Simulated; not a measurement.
Defect: F vacancy in LiTaF6 (R-3), charge state +1. Level of theory: PBE, PAW (plane waves to 420 eV).

The input:

Input for a build of the program from before 0.2:
```yaml
crystal:
  lattice:
    - [11.26377582, 0.0, 0.0]
    - [-5.6318879, 9.754716, 0.0]
    - [0.0, 0.0, 13.81595898]
  atoms:
    - { symbol: Li, position: [0.1756451, 0.3232803, 0.1788949] }
    - { symbol: Li, position: [0.1724782, 0.844394, 0.1730457] }
    - { symbol: Li, position: [0.6550875, 0.3267791, 0.1726754] }
    - { symbol: Li, position: [0.666038, 0.8334522, 0.1673154] }
    - { symbol: Ta, position: [-0.0005436, 0.000326, -0.0000445] }
    - { symbol: Ta, position: [-0.0173795, 0.511011, -0.013809] }
    - { symbol: Ta, position: [0.4989251, -0.0001267, -0.0004795] }
    - { symbol: Ta, position: [0.4984792, 0.4996631, -0.0000637] }
    - { symbol: F, position: [0.0787659, 0.9158386, 0.0790221] }
    - { symbol: F, position: [0.5818794, 0.4195623, 0.0793415] }
    - { symbol: F, position: [0.5795566, 0.9194358, 0.0800382] }
    - { symbol: F, position: [0.2555102, 0.246257, 0.2598525] }
    - { symbol: F, position: [0.2522589, 0.7492749, 0.2512217] }
    - { symbol: F, position: [0.7512412, 0.248105, 0.2511977] }
    - { symbol: F, position: [0.7526444, 0.7470364, 0.2513427] }
    - { symbol: F, position: [0.3367281, 0.4263825, 0.0849913] }
    - { symbol: F, position: [0.3365118, 0.9189804, 0.07961] }
    - { symbol: F, position: [0.847345, 0.4170479, 0.0843269] }
    - { symbol: F, position: [0.8395769, 0.9201226, 0.0814438] }
    - { symbol: F, position: [0.4949635, 0.2457277, 0.2590457] }
    - { symbol: F, position: [0.492187, 0.7445943, 0.25063] }
    - { symbol: F, position: [0.9919566, 0.2537696, 0.2449796] }
    - { symbol: F, position: [0.9936011, 0.7448684, 0.248837] }
    - { symbol: F, position: [0.0725755, 0.1640104, 0.0813472] }
    - { symbol: F, position: [0.0856921, 0.642684, 0.089091] }
    - { symbol: F, position: [0.5806323, 0.1623134, 0.0796391] }
    - { symbol: F, position: [0.5798616, 0.6598559, 0.0809886] }
    - { symbol: F, position: [0.253528, 0.0053513, 0.2589602] }
    - { symbol: F, position: [0.2421791, 0.5088949, 0.2475317] }
    - { symbol: F, position: [0.7533482, 0.0070427, 0.2506657] }
    - { symbol: F, position: [0.7536047, 0.5053784, 0.2492213] }
    - { symbol: Li, position: [-0.000098, -0.0000326, 0.4994131] }
    - { symbol: Li, position: [-0.0002656, 0.4996443, 0.4998236] }
    - { symbol: Li, position: [0.4995045, -0.0002821, 0.4998665] }
    - { symbol: Li, position: [0.499037, 0.4998117, 0.4994328] }
    - { symbol: Ta, position: [0.3352288, 0.1649572, 0.3411737] }
    - { symbol: Ta, position: [0.330579, 0.6650039, 0.3307276] }
    - { symbol: Ta, position: [0.8343583, 0.1687205, 0.3307418] }
    - { symbol: Ta, position: [0.8333059, 0.6659417, 0.3313676] }
    - { symbol: F, position: [0.4153831, 0.0830917, 0.4197257] }
    - { symbol: F, position: [0.4074044, 0.5778344, 0.4081886] }
    - { symbol: F, position: [0.9199145, 0.090355, 0.4083168] }
    - { symbol: F, position: [0.9135724, 0.5850418, 0.4119059] }
    - { symbol: F, position: [0.0853183, 0.4140364, 0.5870373] }
    - { symbol: F, position: [0.0854846, 0.912123, 0.58739] }
    - { symbol: F, position: [0.5872716, 0.4154493, 0.5882772] }
    - { symbol: F, position: [0.5850232, 0.9175953, 0.5787531] }
    - { symbol: F, position: [0.1737974, 0.085358, 0.4205924] }
    - { symbol: F, position: [0.170113, 0.5853733, 0.4117797] }
    - { symbol: F, position: [0.6745469, 0.0876545, 0.4123488] }
    - { symbol: F, position: [0.6717082, 0.5847868, 0.4114995] }
    - { symbol: F, position: [0.3272296, 0.4152214, 0.587641] }
    - { symbol: F, position: [0.3276179, 0.9088911, 0.5900201] }
    - { symbol: F, position: [0.8284015, 0.4135152, 0.587867] }
    - { symbol: F, position: [0.8255522, 0.9148907, 0.5783105] }
    - { symbol: F, position: [0.4165385, 0.3260362, 0.4207563] }
    - { symbol: F, position: [0.4131945, 0.8249422, 0.4121961] }
    - { symbol: F, position: [0.9158049, 0.3293868, 0.4115959] }
    - { symbol: F, position: [0.9161741, 0.8278315, 0.4110933] }
    - { symbol: F, position: [0.0832443, 0.171461, 0.5883939] }
    - { symbol: F, position: [0.0843394, 0.6695519, 0.5884875] }
    - { symbol: F, position: [0.587796, 0.1720244, 0.5901113] }
    - { symbol: F, position: [0.5821177, 0.6741562, 0.5779616] }
    - { symbol: Li, position: [0.3331395, 0.1663142, 0.832845] }
    - { symbol: Li, position: [0.3445678, 0.6719338, 0.8273267] }
    - { symbol: Li, position: [0.8272995, 0.1547146, 0.8272683] }
    - { symbol: Li, position: [0.8219234, 0.6774212, 0.8225447] }
    - { symbol: Ta, position: [0.165743, 0.3336507, 0.6678525] }
    - { symbol: Ta, position: [0.164739, 0.8310208, 0.6685152] }
    - { symbol: Ta, position: [0.6677131, 0.334848, 0.6686872] }
    - { symbol: Ta, position: [0.6638601, 0.8353311, 0.657723] }
    - { symbol: F, position: [0.2466054, 0.2527644, 0.7480932] }
    - { symbol: F, position: [0.2376644, 0.7458782, 0.7534381] }
    - { symbol: F, position: [0.7522669, 0.2610371, 0.7532936] }
    - { symbol: F, position: [0.7431955, 0.7543506, 0.7393745] }
    - { symbol: F, position: [0.418442, 0.0806095, 0.9192849] }
    - { symbol: F, position: [0.4203691, 0.5819852, 0.9184712] }
    - { symbol: F, position: [0.9182849, 0.0798384, 0.9187329] }
    - { symbol: F, position: [0.9094021, 0.5920246, 0.910669] }
    - { symbol: F, position: [0.0052514, 0.2555259, 0.750193] }
    - { symbol: F, position: [0.0020631, 0.7526899, 0.748532] }
    - { symbol: F, position: [0.5071063, 0.254477, 0.7498801] }
    - { symbol: F, position: [0.5032668, 0.7555125, 0.7391932] }
    - { symbol: F, position: [0.1611456, 0.0798099, 0.9203432] }
    - { symbol: F, position: [0.1610069, 0.5653548, 0.9329427] }
    - { symbol: F, position: [0.6607836, 0.0811142, 0.9188781] }
    - { symbol: F, position: [0.6600082, 0.5803847, 0.9190225] }
    - { symbol: F, position: [0.2454606, 0.4947239, 0.7494746] }
    - { symbol: F, position: [0.2467246, 0.9922206, 0.7489999] }
    - { symbol: F, position: [0.7486893, 0.4980427, 0.7482436] }
    - { symbol: F, position: [0.7449118, 0.9956966, 0.7393835] }
    - { symbol: F, position: [0.4177889, 0.3378131, 0.9205965] }
    - { symbol: F, position: [0.4172699, 0.8375598, 0.9193448] }
    - { symbol: F, position: [0.9355838, 0.3420432, 0.9297732] }
    - { symbol: F, position: [0.9170183, 0.8387885, 0.9191467] }
  symmetry: { detect: false }
basis:
  ecutwfc: 420
  ecutrho_ratio: 4
  xc_grid: 2
kpoints:
  mp_grid: { grid: [1, 1, 1] }
hamiltonian:
  xc: pbe
  dispersion: none
  pseudopotentials: { kind: paw }
total_charge: 1
scf:
  occupations: { method: fermi_dirac, width: 0.01 }
  n_bands: 369
  lower_state_search: "off"
relax:
  f_tol: 0.025
  max_steps: 70
  adjacent_minimum: "off"
  escape_saddle: false
output:
  forces: true
```

Output (shortened: later set-up and iteration lines, positions, band rows cut):

```
Relaxation: its limit of steps is 70 (relax.max_steps)
WARN dft: RAYON_NUM_THREADS=4 ignored (pool sized by the plan → 4); use --threads N
Pseudopotentials: kind: paw
Pseudopotential: Li, paw, valence charge 3
Pseudopotential: Ta, paw, valence charge 13
Pseudopotential: F, paw, valence charge 7
Functional definition: PBE
Crystal: 95 atoms, lattice volume = 1518.028 Å³
Basis set: ecut = 420 eV, 29621 PW (Γ), exchange–correlation on 160×160×192 points (8 copies of the dense FFT grid, shifted against one another)
Bands: 369, of which v1, the nominal top of the filled ones, is band 344 counted from 1 (343 counted from 0)
Symmetry: 1 space group operations
k-points: 1
Initial density: superposition of atomic densities (neutral atoms scaled as one to the charged cell's electrons …
Initial wavefunctions: pseudopotential atomic-orbital guess
Eigensolver: davidson (1 slots, one band per worker (no LLC map))
Functional: x = pbe(κ = 0.804, μ = 0.2195149727645171), c = pbe(β = 0.06672455060314922)
SCF iter   1: F=—  HF=-179151.820774 eV  |F-HF|=—  |Δ(HF+E_count)|=         —  Δρ=4.65e-3  dr2=2.49e-1  ethr=1.77e-3  ⟨swp⟩=6.0  Hψ=1351  notcnv=0  defer=1
all-band conjugate gradients solve this SCF's bands
preconditioner: auto → Resta (q_TF=auto, 2.391 Å⁻¹)
SCF iter   2: F=—  HF=-179151.774433 eV  |F-HF|=—  |Δ(HF+E_count)|=   4.63e-2  Δρ=1.41e-3  dr2=4.02e-2  ethr=3.62e-5  ⟨swp⟩=3.0  Hψ=751  notcnv=0  defer=20
SCF iter   3: F=—  HF=-179151.767762 eV  |F-HF|=—  |Δ(HF+E_count)|=   6.67e-3  Δρ=5.97e-4  dr2=1.70e-2  ethr=5.84e-6  ⟨swp⟩=6.0  Hψ=646  notcnv=0  defer=20
SCF iter   4: F=—  HF=-179151.760689 eV  |F-HF|=—  |Δ(HF+E_count)|=   7.07e-3  Δρ=2.48e-4  dr2=3.31e-3  ethr=2.47e-6  ⟨swp⟩=3.0  Hψ=676  notcnv=0  defer=21
SCF iter   5: F=—  HF=-179151.762077 eV  |F-HF|=—  |Δ(HF+E_count)|=   1.39e-3  Δρ=3.87e-4  dr2=2.02e-3  ethr=4.81e-7  ⟨swp⟩=4.0  Hψ=890  notcnv=0  defer=21
SCF iter   6: F=—  HF=-179151.761512 eV  |F-HF|=—  |Δ(HF+E_count)|=   5.65e-4  Δρ=5.80e-5  dr2=8.77e-5  ethr=2.94e-7  ⟨swp⟩=3.0  Hψ=658  notcnv=0  defer=21
SCF iter   7: F=—  HF=-179151.761493 eV  |F-HF|=—  |Δ(HF+E_count)|=   1.91e-5  Δρ=3.05e-5  dr2=1.72e-5  ethr=1.28e-8  ⟨swp⟩=2.0  Hψ=626  notcnv=0  defer=21
SCF iter   8: F=-179151.761487 eV  HF=-179151.761490 eV  |F-HF|=2.86e-6  |Δ(HF+E_count)|=   3.24e-6  Δρ=1.67e-5  dr2=3.86e-6  ethr=2.27e-9  ⟨swp⟩=4.0  Hψ=1113  notcnv=0
SCF 1 converged in 8 iterations: F = -179151.761487 eV  dr2 = 3.86e-6
relax step   1: F+E_penalty+E_count = -179151.76148702 eV  Δ(F+E_penalty+E_count) = +0.000e0 eV  max|allowed force component| = 1.614e0 eV/Å  Δτ_max = 0.0000 Å  (8 SCF iters, dr2 threshold 1.56e-5 eV, accepted)
density extrapolation: transplant  |δρ|_rms = 3.932e-2 e/Å³  SAD shift = 6.410e-2 e/Å³
SCF 2 converged in 5 iterations: F = -179152.024459 eV  dr2 = 4.78e-5
relax step   2: F+E_penalty+E_count = -179152.02445883 eV  Δ(F+E_penalty+E_count) = -2.630e-1 eV  max|allowed force component| = 2.517e-1 eV/Å  Δτ_max = 0.0933 Å  (5 SCF iters, dr2 threshold 1.00e-4 eV, accepted)
density extrapolation: transplant  |δρ|_rms = 3.932e-2 e/Å³  SAD shift = 7.091e-2 e/Å³
SCF 3 converged in 7 iterations: F = -179152.042436 eV  dr2 = 3.09e-6
relax step   3: F+E_penalty+E_count = -179152.04243605 eV  Δ(F+E_penalty+E_count) = -1.798e-2 eV  max|allowed force component| = 1.353e-1 eV/Å  Δτ_max = 0.1310 Å  (7 SCF iters, dr2 threshold 3.96e-6 eV, accepted)
density extrapolation: transplant  |δρ|_rms = 3.933e-2 e/Å³  SAD shift = 1.855e-2 e/Å³
SCF 4 converged in 7 iterations: F = -179152.048534 eV  dr2 = 2.20e-7
relax step   4: F+E_penalty+E_count = -179152.04853370 eV  Δ(F+E_penalty+E_count) = -6.098e-3 eV  max|allowed force component| = 3.102e-2 eV/Å  Δτ_max = 0.0263 Å  (7 SCF iters, dr2 threshold 1.14e-6 eV, accepted)
density extrapolation: transplant  |δρ|_rms = 3.932e-2 e/Å³  SAD shift = 1.132e-1 e/Å³
SCF 5 converged in 9 iterations: F = -179152.055937 eV  dr2 = 8.47e-8
relax step   5: F+E_penalty+E_count = -179152.05593661 eV  Δ(F+E_penalty+E_count) = -7.403e-3 eV  max|allowed force component| = 2.133e-1 eV/Å  Δτ_max = 0.1916 Å  (9 SCF iters, accepted)
density extrapolation: transplant  |δρ|_rms = 3.932e-2 e/Å³  SAD shift = 5.296e-2 e/Å³
SCF 6 converged in 7 iterations: F = -179152.067334 eV  dr2 = 1.74e-7
relax step   6: F+E_penalty+E_count = -179152.06733355 eV  Δ(F+E_penalty+E_count) = -1.140e-2 eV  max|allowed force component| = 3.452e-1 eV/Å  Δτ_max = 0.0903 Å  (7 SCF iters, dr2 threshold 2.84e-6 eV, accepted)
density extrapolation: transplant  |δρ|_rms = 3.932e-2 e/Å³  SAD shift = 1.182e-1 e/Å³
SCF 7 converged in 5 iterations: F = -179152.093308 eV  dr2 = 3.78e-5
relax step   7: F+E_penalty+E_count = -179152.09330770 eV  Δ(F+E_penalty+E_count) = -2.597e-2 eV  max|allowed force component| = 7.258e-1 eV/Å  Δτ_max = 0.1955 Å  (5 SCF iters, dr2 threshold 1.00e-4 eV, accepted)
density extrapolation: transplant  |δρ|_rms = 3.931e-2 e/Å³  SAD shift = 1.240e-1 e/Å³
SCF 8 converged in 5 iterations: F = -179152.141338 eV  dr2 = 5.81e-5
relax step   8: F+E_penalty+E_count = -179152.14133806 eV  Δ(F+E_penalty+E_count) = -4.803e-2 eV  max|allowed force component| = 1.473e-1 eV/Å  Δτ_max = 0.1618 Å  (5 SCF iters, dr2 threshold 1.00e-4 eV, accepted)
density extrapolation: transplant  |δρ|_rms = 3.931e-2 e/Å³  SAD shift = 5.074e-2 e/Å³
SCF 9 converged in 7 iterations: F = -179152.146050 eV  dr2 = 2.02e-7
relax step   9: F+E_penalty+E_count = -179152.14604951 eV  Δ(F+E_penalty+E_count) = -4.711e-3 eV  max|allowed force component| = 9.034e-2 eV/Å  Δτ_max = 0.0633 Å  (7 SCF iters, dr2 threshold 1.36e-6 eV, accepted)
density extrapolation: transplant  |δρ|_rms = 3.931e-2 e/Å³  SAD shift = 4.059e-2 e/Å³
SCF 10 converged in 7 iterations: F = -179152.148658 eV  dr2 = 8.80e-8
relax step  10: F+E_penalty+E_count = -179152.14865756 eV  Δ(F+E_penalty+E_count) = -2.608e-3 eV  max|allowed force component| = 1.417e-2 eV/Å  Δτ_max = 0.0746 Å  (7 SCF iters, accepted)
density extrapolation: transplant  |δρ|_rms = 3.931e-2 e/Å³  SAD shift = 4.197e-2 e/Å³
SCF 11 converged in 7 iterations: F = -179152.149558 eV  dr2 = 6.17e-8
the result that the run told at F = -179152.14865756 eV no longer stands …
relax step  11: F+E_penalty+E_count = -179152.14955765 eV  Δ(F+E_penalty+E_count) = -9.001e-4 eV  max|allowed force component| = 4.784e-2 eV/Å  Δτ_max = 0.0711 Å  (7 SCF iters, accepted)
density extrapolation: transplant  |δρ|_rms = 3.931e-2 e/Å³  SAD shift = 3.022e-2 e/Å³
SCF 12 converged in 7 iterations: F = -179152.150251 eV  dr2 = 3.46e-8
relax step  12: F+E_penalty+E_count = -179152.15025121 eV  Δ(F+E_penalty+E_count) = -6.936e-4 eV  max|allowed force component| = 5.387e-2 eV/Å  Δτ_max = 0.0557 Å  (7 SCF iters, accepted)
density extrapolation: transplant  |δρ|_rms = 3.931e-2 e/Å³  SAD shift = 4.837e-2 e/Å³
SCF 13 converged in 6 iterations: F = -179152.151178 eV  dr2 = 2.84e-6
relax step  13: F+E_penalty+E_count = -179152.15117776 eV  Δ(F+E_penalty+E_count) = -9.265e-4 eV  max|allowed force component| = 7.057e-2 eV/Å  Δτ_max = 0.0900 Å  (6 SCF iters, dr2 threshold 2.90e-6 eV, accepted)
density extrapolation: transplant  |δρ|_rms = 3.931e-2 e/Å³  SAD shift = 2.220e-2 e/Å³
SCF 14 converged in 5 iterations: F = -179152.151762 eV  dr2 = 8.76e-7
relax step  14: F+E_penalty+E_count = -179152.15176236 eV  Δ(F+E_penalty+E_count) = -5.846e-4 eV  max|allowed force component| = 4.993e-2 eV/Å  Δτ_max = 0.0409 Å  (5 SCF iters, dr2 threshold 4.98e-6 eV, accepted)
density extrapolation: transplant  |δρ|_rms = 3.931e-2 e/Å³  SAD shift = 2.551e-2 e/Å³
SCF 15 converged in 6 iterations: F = -179152.152195 eV  dr2 = 8.01e-7
relax step  15: F+E_penalty+E_count = -179152.15219482 eV  Δ(F+E_penalty+E_count) = -4.325e-4 eV  max|allowed force component| = 1.203e-2 eV/Å  Δτ_max = 0.0446 Å  (6 SCF iters, dr2 threshold 1.25e-6 eV, accepted)
SCF 16 converged in 3 iterations: F = -179152.152195 eV  dr2 = 4.84e-8
relax step  16: F+E_penalty+E_count = -179152.15219528 eV  Δ(F+E_penalty+E_count) = -4.676e-7 eV  max|allowed force component| = 1.186e-2 eV/Å  Δτ_max = 0.0000 Å  (3 SCF iters, accepted)
SCF converged after 3 iterations
Stability not checked (too_few_readings)
Free energy (F): -179152.152195 eV
Harris-Foulkes:  -179152.152195 eV  (|F-HF|=1.01e-8)
Internal energy: -179152.152195 eV  (E = F + TS)
E sigma→0 (E₀):  -179152.152195 eV
Fermi energy:    1.502240 eV
--- Per-component energies (eV) ---
  E_band       = -9266.447608
  E_kinetic    = 19189.732805
  E_local      = -72187.342333  (includes V_loc(G=0)·N_el)
  E_nonlocal   = 4972.086192
  E_hartree    = 27379.602554
  E_xc         = -8368.925655
  E_vxc        = -9810.332840  (∫ρ·V_xc dr)
  E_paw        = -115242.625407  (= ΣΔE_a)
  E_vpaw       = -6189.942983  (= ΣTr[D̂ρ^β])
  E_aug_tail   = 0.146856  (compensation charges beyond the density's cutoff)
  E_ewald      = -34894.827207
  E_smearing   = -0.000000  (= −TS)
  E_closure    = -0.000000  (closes the sum)
  E_deformation_potential = 9.414829  (in the stress; not in F)
  Σ components = -179152.152195   (vs F -179152.152195, Δ=0.00e0)
  [band-id]    e_kinetic+e_local+e_nonlocal+2·e_hartree+e_vxc+e_vpaw+e_augmentation_tail = -9266.447195   (vs E_band -9266.447608, Δ=4.13e-4)
--- Forces (eV/Å), atoms counted from 1 ---
  atom   1  Li     0.00051800    -0.00112269     0.00155435
  atom   2  Li    -0.00045813     0.00341838     0.00184158
  atom   3  Li    -0.00126818     0.00060275    -0.00089511
  atom   4  Li    -0.00007500     0.00001978     0.00002437
  atom   5  Ta    -0.00405276     0.00069980    -0.00329268
  atom   6  Ta     0.00757466     0.00667234    -0.00555124
  atom   7  Ta     0.00243790     0.00155469    -0.00013013
  atom   8  Ta    -0.01186209    -0.00084476     0.00368220
  atom   9  F      0.00265694    -0.00040847    -0.00164255
  atom  10  F      0.00115329    -0.00093141     0.00029616
  atom  11  F      0.00094675     0.00085810    -0.00113607
  atom  12  F     -0.00145623     0.00140133     0.00106966
  atom  13  F     -0.00036253    -0.00124207    -0.00020263
  atom  14  F      0.00138862    -0.00014014     0.00107349
  atom  15  F      0.00072654    -0.00161851     0.00224254
  atom  16  F      0.00446195     0.00015929    -0.00214682
  atom  17  F     -0.00195385     0.00101469    -0.00039876
  atom  18  F     -0.00591232    -0.00533389     0.00324161
  atom  19  F     -0.00022572     0.00166290    -0.00209978
  atom  20  F     -0.00001272     0.00045653    -0.00081486
  atom  21  F     -0.00073229    -0.00048275     0.00085433
  atom  22  F     -0.00004973     0.00090305    -0.00197755
  atom  23  F      0.00133568    -0.00113690     0.00162098
  atom  24  F      0.00112384     0.00050853     0.00021077
  atom  25  F     -0.00060026    -0.00655985    -0.00561046
  atom  26  F      0.00002857    -0.00191481     0.00018193
  atom  27  F      0.00009855    -0.00112347    -0.00228823
  atom  28  F      0.00053314    -0.00183710    -0.00160987
  atom  29  F     -0.00140764     0.00029590    -0.00041937
  atom  30  F     -0.00013416     0.00131353    -0.00016807
  atom  31  F      0.00053472     0.00026704     0.00151101
  atom  32  Li     0.00042062     0.00038305    -0.00087209
  atom  33  Li    -0.00008917     0.00012396     0.00008962
  atom  34  Li    -0.00043068     0.00052729    -0.00063688
  atom  35  Li     0.00116129    -0.00004148    -0.00084179
  atom  36  Ta     0.00224478    -0.00194955    -0.00038548
  atom  37  Ta     0.00094845     0.00040597     0.00114169
  atom  38  Ta    -0.00353708     0.00000731    -0.00061117
  atom  39  Ta    -0.00112827    -0.00122878    -0.00037589
  atom  40  F      0.00024970     0.00052883     0.00079521
  atom  41  F     -0.00011155     0.00066927     0.00037820
  atom  42  F     -0.00075945     0.00012951     0.00057842
  atom  43  F      0.00210380    -0.00013840     0.00047802
  atom  44  F      0.00004051     0.00059105    -0.00141716
  atom  45  F     -0.00026653    -0.00058089     0.00079913
  atom  46  F     -0.00061250    -0.00169271    -0.00117313
  atom  47  F     -0.00178550    -0.00161062    -0.00004093
  atom  48  F      0.00027486    -0.00054270     0.00094557
  atom  49  F     -0.00078737    -0.00054574    -0.00045157
  atom  50  F      0.00150468    -0.00017035     0.00151692
  atom  51  F     -0.00169169    -0.00022128     0.00025876
  atom  52  F     -0.00168951     0.00004298     0.00062953
  atom  53  F      0.00000025     0.00019275     0.00008563
  atom  54  F     -0.00030840    -0.00007081    -0.00027026
  atom  55  F     -0.00046016    -0.00088729     0.00032176
  atom  56  F      0.00092133     0.00225503     0.00117822
  atom  57  F      0.00036879     0.00041475     0.00066464
  atom  58  F     -0.00094434     0.00139200     0.00068295
  atom  59  F      0.00047204     0.00000306    -0.00021890
  atom  60  F     -0.00058407    -0.00026176     0.00063538
  atom  61  F     -0.00031463    -0.00121840    -0.00057529
  atom  62  F     -0.00081574     0.00008799    -0.00175528
  atom  63  F     -0.00062332    -0.00160888    -0.00161752
  atom  64  Li     0.00023462    -0.00036517     0.00051482
  atom  65  Li    -0.00056938     0.00025646    -0.00078663
  atom  66  Li    -0.00135827     0.00037622    -0.00250755
  atom  67  Li    -0.00268576     0.00051423     0.00054738
  atom  68  Ta     0.00535923     0.00047125    -0.00271614
  atom  69  Ta     0.00027510     0.00237001    -0.00218155
  atom  70  Ta    -0.00201071    -0.00035325    -0.00253082
  atom  71  Ta     0.00369641     0.00039893     0.00050983
  atom  72  F     -0.00059662    -0.00018844     0.00057071
  atom  73  F      0.00002237     0.00029794    -0.00064536
  atom  74  F      0.00011036     0.00195196     0.00022914
  atom  75  F     -0.00033199     0.00120577    -0.00090926
  atom  76  F     -0.00174998    -0.00054021     0.00067723
  atom  77  F      0.00180305    -0.00102260     0.00155504
  atom  78  F      0.00014980    -0.00044318     0.00241868
  atom  79  F      0.00685294    -0.00387317     0.00742099
  atom  80  F     -0.00056482    -0.00049125     0.00295414
  atom  81  F     -0.00009132    -0.00027449     0.00051392
  atom  82  F     -0.00048191     0.00109007    -0.00154018
  atom  83  F     -0.00116356    -0.00071546     0.00108581
  atom  84  F      0.00118932     0.00053164    -0.00030007
  atom  85  F     -0.00086611    -0.00023181    -0.00009783
  atom  86  F      0.00056435    -0.00220129     0.00246775
  atom  87  F      0.00394785     0.00093974    -0.00243886
  atom  88  F     -0.00016864    -0.00031155     0.00116697
  atom  89  F     -0.00022971     0.00028692    -0.00046476
  atom  90  F      0.00110462    -0.00052437     0.00165913
  atom  91  F      0.00163741    -0.00039127     0.00155854
  atom  92  F      0.00032672    -0.00035499    -0.00150394
  atom  93  F      0.00069160     0.00058029    -0.00011221
  atom  94  F     -0.00503252     0.00712623     0.00241676
  atom  95  F      0.00117896     0.00178201     0.00148810
  max |Σ_I F_I| component: 2.99e-5 eV/Å
--- Band table ---
  band table: none
--- Relaxed structure (16 steps of the walk, 16 accepted, 0 SCFs on fresh bases) ---
  F+E_penalty+E_count = -179152.15219528 eV   max|allowed force component| = 1.186e-2 eV/Å
```
